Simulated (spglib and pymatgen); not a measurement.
Simulated powder pattern, Cu Kα1, λ = 1.54056 Å (kinematic, ideal powder, no thermal factors, no anomalous dispersion; the 14 strongest lines at most, above 1 %, up to 2θ = 90°):

| 2θ (°) | I/Imax (%) |
|---|---|
| 29.14 | 56 |
| 35.64 | 100 |
| 39.54 | 78 |
| 39.90 | 63 |
| 44.97 | 44 |
| 48.09 | 25 |
| 54.34 | 11 |
| 63.95 | 17 |
| 64.21 | 16 |
| 70.37 | 17 |
| 70.87 | 28 |
| 72.39 | 18 |
| 81.45 | 19 |
| 84.08 | 12 |

Task: Which structure gives this pattern?
(A) YRhO3, Pnma (No. 62), a = 5.7587 Å, b = 7.5805 Å, c = 5.2268 Å, α = β = γ = 90.00°
(B) Y2P7Rh12, P-3 (No. 147), a = b = 9.5197 Å, c = 3.8614 Å, α = β = 90.00°, γ = 120.00°
(C) Y6RhI10, P-1 (No. 2), a = 7.6983 Å, b = 9.6133 Å, c = 9.7236 Å, α = 107.33°, β = 97.04°, γ = 104.74°
(D) Y(BRh)4, P4₂/nmc, origin choice 1 (No. 137), a = b = 5.3471 Å, c = 7.4709 Å, α = β = γ = 90.00°

Result: D, Y(BRh)4, P4₂/nmc, origin choice 1 (No. 137), a = b = 5.3471 Å, c = 7.4709 Å, α = β = γ = 90.00°

Other candidates: Y2P7Rh12, DFT-relaxed, Materials Project mp-1216134; YRhO3, DFT-relaxed, Materials Project mp-1207629; Y6RhI10, DFT-relaxed, Materials Project mp-1207685.

Coordinates from mp-5984 of the Materials Project (computed, not measured). Worked out with spglib and pymatgen to 0.01 Å.
